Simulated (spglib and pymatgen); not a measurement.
Space group Pnma (No. 62); a = 12.266 Å, b = 5.705 Å, c = 7.234 Å, α = β = γ = 90.00°

```
atom  site  symmetry       x       y       z
----  ----  --------  ------  ------  ------
Ba      4c       .m.  0.0961  0.7500  0.0665
Dy      4c       .m.  0.0737  0.2500  0.3957
Dy      4c       .m.  0.2868  0.2500  0.1112
Cu      4c       .m.  0.1607  0.2500  0.7803
O       4c       .m.  0.0994  0.2500  0.0830
O       8d         1  0.2280  0.5037  0.3534
O       8d         1  0.0683  0.0054  0.6605
```

Question: Decompose the zone-centre vibrations into irreducible representations and say which are IR or Raman active.

Answer: Point group mmm, 36 atoms in the primitive cell, 108 modes. Γ = 16Ag + 11B1g + 16B2g + 11B3g + 11Au + 16B1u + 11B2u + 16B3u. Acoustic: B1u + B2u + B3u. IR active: 15B1u + 10B2u + 15B3u. Raman active: 16Ag + 11B1g + 16B2g + 11B3g. Silent: 11Au. (Labels as in phonopy's character tables, standard setting.)

Coordinates from mp-22550 of the Materials Project (computed, not measured). (spglib and pymatgen; tolerance 0.01 Å.)
